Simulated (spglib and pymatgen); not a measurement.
Simulated powder pattern, Fe Kα, λ = 1.93735 Å (kinematic, ideal powder, no thermal factors, no anomalous dispersion; the 14 strongest lines at most, above 1 %, up to 2θ = 90°):

```
2θ (°)  I/Imax (%)
------  ----------
27.13          100
32.94           44
34.95           55
35.58           74
35.68           90
46.11           74
46.94           57
50.38           28
54.16           34
54.32           30
55.87           42
59.63           40
67.91           37
69.28           48
```

Problem. Pick the candidate that matches the pattern.
A. SrO2, Pnma (No. 62), a = 8.5112 Å, b = 4.9470 Å, c = 4.7242 Å, α = β = γ = 90.00°
B. WO3, Pm-3m (No. 221), a = b = c = 3.8062 Å, α = β = γ = 90.00°
C. SrBr2, Pnma (No. 62), a = 11.3959 Å, b = 4.7375 Å, c = 7.8334 Å, α = β = γ = 90.00°
D. SrP, P-62m (No. 189), a = b = 8.0855 Å, c = 6.0470 Å, α = β = 90.00°, γ = 120.00°

Solution. A, SrO2, Pnma (No. 62), a = 8.5112 Å, b = 4.9470 Å, c = 4.7242 Å, α = β = γ = 90.00°

Other candidates: SrBr2, DFT-relaxed, Materials Project mp-567744; SrP, DFT-relaxed, Materials Project mp-7931; WO3, DFT-relaxed, Materials Project mp-19390.

Coordinates from mp-726705 of the Materials Project (computed, not measured). (spglib and pymatgen; tolerance 0.01 Å.)
